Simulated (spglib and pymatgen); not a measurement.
A powder of KF2 is tetragonal.

Simulated powder pattern, Ag Kα, λ = 0.560885 Å (kinematic, ideal powder, no thermal factors, no anomalous dispersion; the 18 strongest lines at most, above 1 %, up to 2θ = 30°):

```
2θ (°)  I/Imax (%)
------  ----------
9.20           100
9.20            13
11.27           19
13.02           14
13.04           38
14.56           15
15.97           51
15.98           41
18.45          6.9
18.46          9.3
19.58          8.5
19.59           10
20.65           30
22.66          6.8
24.49          7.7
24.51           12
27.83           18
27.85          9.2
```

**Question.** Index the lines and give the lattice centring and cell parameters.

**Answer.** Centring P, a = 4.947 Å, b = 4.947 Å, c = 4.941 Å, α = 90.00°, β = 90.00°, γ = 90.00°. Lines: 9.20° (110), 9.20° (101), 11.27° (111), 13.02° (200), 13.04° (002), 14.56° (210), 15.97° (211), 15.98° (112), 18.45° (220), 18.46° (202), 19.58° (221), 19.59° (212), 20.65° (301)+(310), 22.66° (222), 24.49° (321), 24.51° (213), 27.83° (411)+(330), 27.85° (303). The structure behind the pattern has space group P4₂/mnm (No. 136); the lines alone need not fix it.

Structure: Materials Project mp-976802, relaxed with DFT. By spglib and pymatgen, symprec 0.01 Å.
